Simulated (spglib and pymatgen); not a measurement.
Simulated powder pattern, Cu Kα1, λ = 1.54056 Å (kinematic, ideal powder, no thermal factors, no anomalous dispersion; the 14 strongest lines at most, above 1 %, up to 2θ = 90°):

```
2θ (°)  I/Imax (%)
------  ----------
18.55           14
20.19           11
27.26           11
30.09           11
31.16           11
31.21          100
31.99           19
33.12           12
35.47           15
38.75           15
39.19           11
44.49           14
44.95           15
46.26           12
```

Question: Pick the candidate that matches the pattern.
(A) KIO3, R3, hexagonal axes (No. 146), a = b = 6.3102 Å, c = 8.0370 Å, α = β = 90.00°, γ = 120.00°
(B) GaPO4, I-4 (No. 82), a = b = 4.8987 Å, c = 7.4150 Å, α = β = γ = 90.00°
(C) Zr6P2O, C2/m (No. 12), a = 10.8161 Å, b = 3.5321 Å, c = 8.3780 Å, α = γ = 90.00°, β = 91.96°
(D) K3PO4, Pnma (No. 62), a = 11.1821 Å, b = 8.0590 Å, c = 5.9352 Å, α = β = γ = 90.00°

Answer: D, K3PO4, Pnma (No. 62), a = 11.1821 Å, b = 8.0590 Å, c = 5.9352 Å, α = β = γ = 90.00°

Other candidates: GaPO4, DFT-relaxed, Materials Project mp-677335; KIO3, DFT-relaxed, Materials Project mp-1223446; Zr6P2O, DFT-relaxed, Materials Project mp-1215342.

Structure: Materials Project mp-557753, relaxed with DFT. Analysis: spglib and pymatgen, 0.01 Å.
